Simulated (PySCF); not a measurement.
Gas-phase reaction: Al₂O₂ + 4 S = 2 AlS + 2 SO

Method: PySCF energies plus ideal-gas RRHO corrections (1 bar). 'Table' is the NASA 1993 thermochemical table (part measured, part estimated). After a fit of one offset per element over all species, the range-separated, M06-2X, PBE0/def2-QZVP and CCSD(T)/def2-TZVPP enthalpies, where run, lie to one side of the table for Al₂O₂ (+36 kJ/mol), AlS (-48 kJ/mol): a fault of the table's entry, another state or a shared error of the levels is possible; this was not checked at source. † marks an energy on the PBE0/def2-TZVP geometry and frequencies. Open shells (unrestricted): S (multiplicity 3), AlS (multiplicity 2), SO (multiplicity 3); the rest are closed-shell singlets. Spin-orbit splitting is ignored; it lowers the true energy and changes the entropy of S. For this reaction the table lies outside the span of B3LYP, CCSD(T), M06-2X, MP2, PBE0, r2SCAN, ωB97M-V, ωB97X-V in their largest bases here; which side is off was not settled. Strong static correlation: Al₂O₂. The table's entry may be an old estimate for Al₂O₂, AlS, SO (not checked at source).

ωB97M-V/def2-TZVP† gives ΔH°(298 K) = -385.5 kJ.

What does M06-2X/def2-TZVP† give, and where does the table lie?

M06-2X/def2-TZVP†: -365.3 kJ. Table: -226.3 kJ.
